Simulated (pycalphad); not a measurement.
Computed with pycalphad from the COST 507 light-alloy database (1999), at 1 atm. The data set is of 1999 and partly superseded. Diffusion is slow at the low end, where real alloys seldom reach equilibrium.

Molar enthalpy of Al-44.53Ti (wt.%) in equilibrium (SER reference):

| T (K) | H (kJ/mol) | phases |
|---|---|---|
| 2600 | 64.34 | LIQUID |
| 2500 | 60.71 | LIQUID |
| 2400 | 57.08 | LIQUID |
| 2300 | 53.45 | LIQUID |
| 2200 | 49.82 | LIQUID |
| 2100 | 46.20 | LIQUID |
| 2000 | 42.57 | LIQUID |
| 1900 | 38.94 | LIQUID |
| 1800 | 35.33 | LIQUID |
| 1750 | 33.53 | LIQUID |
| 1700 | 31.75 | LIQUID |
| 1600 | 2.10 | AL11TI5 + AL3M_D022 |
| 1550 | 0.33 | AL11TI5 + AL3M_D022 |
| 1500 | -1.41 | AL11TI5 + AL3M_D022 |
| 1400 | -4.83 | AL11TI5 + AL3M_D022 |
| 1300 | -8.19 | AL11TI5 + AL3M_D022 |
| 1200 | -12.31 | AL2TI + AL3M_D022 |
| 1100 | -15.62 | AL2TI + AL3M_D022 |
| 1000 | -18.91 | AL2TI + AL3M_D022 |
| 900 | -22.22 | AL2TI + AL3M_D022 |
| 800 | -25.40 | AL2TI + AL3M_D022 |
| 700 | -28.42 | AL2TI + AL3M_D022 |
| 600 | -31.32 | AL2TI + AL3M_D022 |
| 500 | -34.10 | AL2TI + AL3M_D022 |

Cooling from 1700 K to 1600 K, across the freezing range, releases 29.6 kJ/mol, or 885 J/g. The slope is 36 J/(mol K) in the liquid and 35 J/(mol K) just below the solidus, where it includes any heat of precipitation. Liquidus 1653 K, solidus 1646 K. Changes were sought between steps of 50 K, so a narrower field can be missed.

Database names, with the compositions (at.%) that they take in these runs: AL11TI5: Al 68 Ti 32; AL3M_D022: Al 73-75 Ti 25-27; AL2TI: Al 67 Ti 33.
